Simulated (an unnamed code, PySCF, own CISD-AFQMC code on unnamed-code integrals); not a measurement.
Isomers of H2OSi. All species are isolated molecules in the gas phase. One relaxed conformer stands for each flexible species; it need not be the lowest. Strings in code marks are SMILES.

Quantity: electronic energy of isomers of H2OSi relative to `O=[SiH2]`, in kcal/mol. The restricted reference of `O[SiH]` is unstable towards unrestricted orbitals. AFQMC values (own CISD-AFQMC code on the unnamed code integrals) carry a statistical error of up to ±0.31 kcal/mol (one standard error) and the bias of the phaseless constraint.

Level 1: composite: frozen-core CCSD(T) with HF/cc-pV5Z and the correlation energy extrapolated as X^-3 from cc-pVQZ and cc-pV5Z, plus CCSDT(Q) minus CCSD(T) in cc-pVDZ // PBE0-D3(BJ)/def2-TZVP (unnamed code)
Level 2: composite: frozen-core CCSD(T) with HF/cc-pVQZ and the correlation energy extrapolated as X^-3 from cc-pVTZ and cc-pVQZ, plus phaseless AFQMC minus CCSD(T) in cc-pVDZ // PBE0-D3(BJ)/def2-TZVP (unnamed code)
Level 3: frozen-core phaseless AFQMC with a CISD trial state/cc-pVDZ // PBE0-D3(BJ)/def2-TZVP (own CISD-AFQMC code on the unnamed code integrals)
Level 4: PBE-D3(BJ)/def2-TZVP // PBE0-D3(BJ)/def2-TZVP (PySCF)

```
species                         level 1  level 2  level 3  level 4
------------------------------  -------  -------  -------  -------
`O[SiH]` (H–O–Si–H torsion 0°)    -0.18    -1.31    -5.81     0.68
```
